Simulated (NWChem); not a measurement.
C₂H₄Cl₂Si; SMILES Cl[SiH2]/C=C\Cl

```xyz
9

Cl     0.4149    -2.5652     0.0000
C     -1.0429    -1.6310     0.0000
C     -1.0397    -0.2973     0.0000
Si     0.5228     0.7296     0.0000
Cl    -0.0479     2.7241     0.0000
H     -1.9422    -2.2538     0.0000
H     -2.0172     0.1984     0.0000
H      1.3376     0.4817    -1.2209
H      1.3376     0.4817     1.2209
```
Atoms are numbered in this order, from 1.

Program: NWChem. All runs use the structure optimised with PBE0/def2-SVP. Level: PBE0/def2-SVP with SMD (1 M gas to 1 M solution), gas-phase geometry. Reactions with the solvent are ignored.

### Question
Estimate the computed values for solvent toluene. Quantities: solvation free energy (kcal/mol); cavity-dispersion-structure term (kcal/mol); dipole in solution (D).

### Answer
solvation free energy (kcal/mol): -3.4
cavity-dispersion-structure term (kcal/mol): -1.9
dipole in solution (D): 1.99
